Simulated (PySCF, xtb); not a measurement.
dichlorodifluoromethane (CCl2F2), SMILES FC(F)(Cl)Cl.

xtb with GFN2-xTB at its own geometry gives an orbital gap of 6.07 eV and a dipole moment of 0.95 D.

Geometry: B3LYP-D3(BJ)/def2-SVP.

Q: What does M06-2X/def2-TZVP run with PySCF give? (An estimate is asked for; the answer gives what the named calculation found.)

A: gap 11.02 eV (levels -10.87 and 0.16 eV), dipole 0.44 D.
